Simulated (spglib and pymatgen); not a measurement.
```cif
data_Bi4Rh4Sm4
_chemical_formula_sum 'Sm4 Bi4 Rh4'
_space_group_name_H-M_alt 'Pnma'
_space_group_IT_number 62
_space_group_name_Hall '-P 2ac 2n'
_cell_length_a 7.37797
_cell_length_b 4.72864
_cell_length_c 7.98457
_cell_angle_alpha 90.000
_cell_angle_beta 90.000
_cell_angle_gamma 90.000
loop_
_atom_site_label
_atom_site_type_symbol
_atom_site_symmetry_multiplicity
_atom_site_Wyckoff_symbol
_atom_site_fract_x
_atom_site_fract_y
_atom_site_fract_z
_atom_site_occupancy
Sm1 Sm 4 c 0.01282 0.25000 0.30154 1
Bi1 Bi 4 c 0.18662 0.25000 0.90857 1
Rh1 Rh 4 c 0.20494 0.75000 0.07852 1
```

Compute the powder pattern for Ag Kα radiation (λ = 0.560885 Å).

Simulated powder pattern, Ag Kα, λ = 0.560885 Å (kinematic, ideal powder, no thermal factors, no anomalous dispersion; the 30 strongest lines at most, above 1 %, up to 2θ = 30°):

```json
[
 {"2θ (°)": "5.93", "d (Å)": "5.419", "I/Imax (%)": "7.6", "hkl": "(101)"},
 {"2θ (°)": "9.03", "d (Å)": "3.563", "I/Imax (%)": "11", "hkl": "(111)"},
 {"2θ (°)": "9.16", "d (Å)": "3.511", "I/Imax (%)": "12", "hkl": "(102)"},
 {"2θ (°)": "11.07", "d (Å)": "2.909", "I/Imax (%)": "11", "hkl": "(210)"},
 {"2θ (°)": "11.42", "d (Å)": "2.819", "I/Imax (%)": "56", "hkl": "(112)"},
 {"2θ (°)": "11.78", "d (Å)": "2.733", "I/Imax (%)": "100", "hkl": "(211)"},
 {"2θ (°)": "11.88", "d (Å)": "2.709", "I/Imax (%)": "37", "hkl": "(202)"},
 {"2θ (°)": "12.86", "d (Å)": "2.504", "I/Imax (%)": "7.6", "hkl": "(103)"},
 {"2θ (°)": "13.62", "d (Å)": "2.364", "I/Imax (%)": "54", "hkl": "(020)"},
 {"2θ (°)": "13.71", "d (Å)": "2.350", "I/Imax (%)": "39", "hkl": "(301)+(212)"},
 {"2θ (°)": "13.89", "d (Å)": "2.319", "I/Imax (%)": "75", "hkl": "(013)"},
 {"2θ (°)": "16.42", "d (Å)": "1.964", "I/Imax (%)": "14", "hkl": "(213)"},
 {"2θ (°)": "16.85", "d (Å)": "1.915", "I/Imax (%)": "14", "hkl": "(312)"},
 {"2θ (°)": "18.12", "d (Å)": "1.781", "I/Imax (%)": "24", "hkl": "(222)"},
 {"2θ (°)": "18.38", "d (Å)": "1.756", "I/Imax (%)": "6.7", "hkl": "(204)"},
 {"2θ (°)": "19.37", "d (Å)": "1.667", "I/Imax (%)": "30", "hkl": "(321)"},
 {"2θ (°)": "20.70", "d (Å)": "1.561", "I/Imax (%)": "10.0", "hkl": "(105)"},
 {"2θ (°)": "21.95", "d (Å)": "1.473", "I/Imax (%)": "34", "hkl": "(314)"},
 {"2θ (°)": "22.49", "d (Å)": "1.438", "I/Imax (%)": "8.9", "hkl": "(132)"},
 {"2θ (°)": "22.68", "d (Å)": "1.426", "I/Imax (%)": "17", "hkl": "(231)"},
 {"2θ (°)": "22.95", "d (Å)": "1.410", "I/Imax (%)": "7.0", "hkl": "(224)"},
 {"2θ (°)": "23.87", "d (Å)": "1.356", "I/Imax (%)": "16", "hkl": "(033)"},
 {"2θ (°)": "24.38", "d (Å)": "1.328", "I/Imax (%)": "23", "hkl": "(512)"},
 {"2θ (°)": "24.87", "d (Å)": "1.303", "I/Imax (%)": "14", "hkl": "(125)+(414)"},
 {"2θ (°)": "26.21", "d (Å)": "1.237", "I/Imax (%)": "6.8", "hkl": "(521)"},
 {"2θ (°)": "27.45", "d (Å)": "1.182", "I/Imax (%)": "7.3", "hkl": "(040)"},
 {"2θ (°)": "29.30", "d (Å)": "1.109", "I/Imax (%)": "6.5", "hkl": "(017)+(135)"},
 {"2θ (°)": "29.37", "d (Å)": "1.106", "I/Imax (%)": "8.6", "hkl": "(226)"},
 {"2θ (°)": "29.40", "d (Å)": "1.105", "I/Imax (%)": "14", "hkl": "(334)"},
 {"2θ (°)": "29.99", "d (Å)": "1.084", "I/Imax (%)": "8.3", "hkl": "(505)"}
]
```

Coordinates from mp-570890 of the Materials Project (computed, not measured). Worked out with spglib and pymatgen to 0.01 Å.
